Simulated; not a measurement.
# 2H-YI2 bilayer (2H stacking) in a perpendicular field, part 2 of 2

Aim: how the 2H-YI2 bilayer (2H stacking) screens a field along its normal, and what the field does to its bands. A positive field points along +c.

Plane-wave DFT, PBE-D3(BJ), built-in PAW (the session's first sound run).

So far. Step 8 (Atoms held, field 0.3 V/Å): The dipole is 0.313 e·Å.

## 9. Response, atoms held (continued)

Local field over the applied field, running mean. From the potentials at -0.05 and 0.05 V/Å; running mean over 2.5 Å. Table of local field over applied field by z:

z (Å), local field over applied field and a bar:
```
        5      0.994 ##############################
        6      0.956 #############################
        7      0.772 #######################
        8      0.440 #############
        9      0.162 #####
       10      0.100 ###
       11      0.080 ##
       12      0.028 #
       13      0.010 
       14      0.036 #
       15      0.045 #
       16      0.023 
       17      0.009 
       18      0.059 ##
       19      0.090 ##
       20      0.114 ###
       21      0.271 ########
       22      0.604 ##################
       23      0.887 ###########################
       24      0.983 ##############################
       25      0.998 ##############################
```

Electrons, planar mean, per unit field. The induced electron density by z:

z (Å), induced electron density (e/Å³ per V/Å) and a bar from the least value:
```
        5    0.00003 ##############
        6    0.00021 ###############
        7    0.00137 #####################
        8    0.00329 ##############################
        9    0.00076 ##################
       10   -0.00099 #########
       11    0.00132 ####################
       12    0.00024 ###############
       13   -0.00007 ##############
       14   -0.00037 ############
       15    0.00016 ###############
       16    0.00023 ###############
       17    0.00001 ##############
       18   -0.00029 #############
       19    0.00016 ###############
       20    0.00001 ##############
       21   -0.00134 #######
       22   -0.00285 
       23   -0.00058 ###########
       24   -0.00008 ##############
       25   -0.00001 ##############
```

By hand: between -0.05 and 0.05 V/Å the dipole changes by 0.1040 e·Å, a slope of 1.040 e·Å²/V. A perfect conductor of thickness t has p = ε₀AEt, so t = 180.95 × 1.040 / 14.110 = 13.34 Å (e/ε₀ = 180.95 V·Å, A in Å²).

The induced dipole is that of a conductor 13.34 Å thick.

## 10. The same run with other settings: hamiltonian.dispersion = "d3bjatm" and basis.xc_grid = 1

This step: plane-wave DFT, PBE-D3(BJ), built-in PAW, but for the change named below.

A run with a changed input: it repeats the earlier run at 0.05 V/Å with hamiltonian.dispersion from d3bj to d3bjatm and basis.xc_grid to 1.

Input file input.yaml:

```yaml
crystal:
  lattice:
    - [4.0364671447, 0.0, 0.0]
    - [-2.0182335723, 3.4956830888, 0.0]
    - [0.0, 0.0, 29.5265838873]
  atoms:
    - { symbol: I, position: [0.3333333333, 0.6666666667, 0.3048100666], spin: 0.01 }
    - { symbol: "Y", position: [0.0, 0.0, 0.3734808369], spin: 0.38 }
    - { symbol: I, position: [0.3333333333, 0.6666666667, 0.4419681153], spin: 0.01 }
    - { symbol: I, position: [0.0, 0.0, 0.5580318847], spin: 0.01 }
    - { symbol: "Y", position: [0.3333333333, 0.6666666667, 0.6265191631], spin: 0.38 }
    - { symbol: I, position: [0.0, 0.0, 0.6951899334], spin: 0.01 }
magnetization:
  spin_polarized: true
kpoints:
  mp_grid: { grid: [12, 12, 1] }
  band_path:
    path: [[0, 0, 0], [0.5, 0, 0], [0.33333333, 0.33333333, 0], [0, 0, 0]]
    npoints: 16
hamiltonian:
  xc: pbe
  dispersion: d3bjatm
scf:
  occupations: { method: fermi_dirac, width: 0.05 }
  convergence: { dr2_threshold: 1.0e-10 }
efield:
  axis: 3
  dipole_correction: true
  ramp_position: 0.97
  ramp_width: 0.06
  amplitude: 0.05
output:
  write_potential: true
  write_density: true
  volumetric_format: npy
basis:
  xc_grid: 1
```

Started as:

```sh
dft run input.yaml --threads 4 --pin off --max-ram 12288MiB --backend cpu --events-out ev --progress --plain --runs-dir out
```

The job ended after 33 s (4 threads of AMD EPYC 9R14 (Zen 4), shared host; peak memory 1.6 GiB).

Numbers from this step:

```yaml
energy_at_zero_smearing: -37758.4108 eV
total_moment: 1.923 μB
site_moments: 0.01337, 0.3818, 0.01341, 0.01328, 0.3823, 0.01323 μB
dipole_along_the_normal: 0.05202 e·Å
```

Deep bands are left out, so band numbers here count from the lowest band kept and differ from the log's. The electronic bands at the labelled points (eV, zero at the Fermi level; # counts the bands kept):

```tsv
point	up #13	up #14	up #15	up #16	down #13	down #14	down #15	down #16
Γ	-0.22	0.07	1.28	1.28	0.51	0.69	1.84	1.84
halfway	-0.58	-0.49	1.21	1.46	0.33	0.43	1.69	1.90
M	-0.96	-0.83	1.98	2.07	0.00	0.14	2.23	2.40
halfway	-0.54	-0.42	2.07	2.08	0.47	0.59	2.35	2.64
K	-0.09	0.01	1.73	1.74	1.02	1.11	2.10	2.41
halfway	-0.52	-0.46	1.06	1.34	0.44	0.52	1.51	1.79
Γ	-0.22	0.07	1.28	1.28	0.51	0.69	1.84	1.84
```

```tsv
quantity	this run	earlier run	difference
dipole along the normal (e·Å)	0.05202	0.05202	0
total moment (μB)	1.923	1.923	0
```

Nothing in the table moves by 0.01 in its unit (for the dipole 0.5 % and 5e-5 e·Å).

## 11. Varying the input

This step: plane-wave DFT, PBE-D3(BJ), built-in PAW.

Another changed input: it repeats the earlier run at 0.05 V/Å with basis.ecutwfc to 51.4 Ry and scf.mixing.preconditioner to kerker_dos.

Changes to input.yaml since step 10:

```diff
@@ -21,3 +21,3 @@
   xc: pbe
-  dispersion: d3bjatm
+  dispersion: d3bj
 scf:
@@ -25,2 +25,3 @@
   convergence: { dr2_threshold: 1.0e-10 }
+  mixing: { preconditioner: kerker_dos }
 efield:
@@ -36,2 +37,2 @@
 basis:
-  xc_grid: 1
+  ecutwfc: "51.4 Ry"
```

Run time: 81 s. Hardware: 4 threads; peak memory 2.9 GiB; 5.3 min of CPU time.

Numbers from this step:

| Property | Result |
| --- | --- |
| energy at zero smearing | -37758.4699 eV |
| site moments | 0.01336, 0.3818, 0.01340, 0.01327, 0.3823, 0.01322 μB |
| dipole along the normal | 0.05201 e·Å |

Deep bands are left out, so band numbers here count from the lowest band kept and differ from the log's. Electronic bands along the path, in eV, zero at the Fermi level; # counts the bands kept:

(Unchanged from step 10.)

```tsv
quantity	this run	earlier run	difference
dipole along the normal (e·Å)	0.05201	0.05202	-6.3e-6
total moment (μB)	1.923	1.923	5.6e-5
```

Nothing in the table moves by 0.01 in its unit (for the dipole 0.5 % and 5e-5 e·Å). The run took 27 SCF cycles against 14.

Of the bands kept, 1 crosses the Fermi level on this path, both spins counted.

## 12. Results

```json
{"gap without field": "none", "work function, upper face": "3.62 eV", "equivalent conductor thickness, atoms held": "13.3 Å"}
```

In words: The induced dipole equals that of a perfect conductor 13.34 Å thick, while the outer atoms lie 11.53 Å apart. There is no gap over 0.03 eV, with or without the field. For an open d or f shell that can be the fault of a semilocal functional without a Hubbard term. The magnetic order is the one reached from the typed start; other orders were not compared. Spin-orbit coupling is left out, which matters for the bands of elements this heavy.

[Logs are printed without paths, hosts, clocks, repeated set-up lines and the standing remarks that a program may print on its own settings, such as how far it seeks lower states.]

[Hosts, paths, dates, database ids (printed as entryN), source tags and the programs' standing remarks are cut or masked in the printed files.]

[Maps of the electrostatic potential energy from the program leave out the sawtooth potential of an applied field or a dipole correction, so their vacuum need not be flat; planar profiles and work functions include it.]
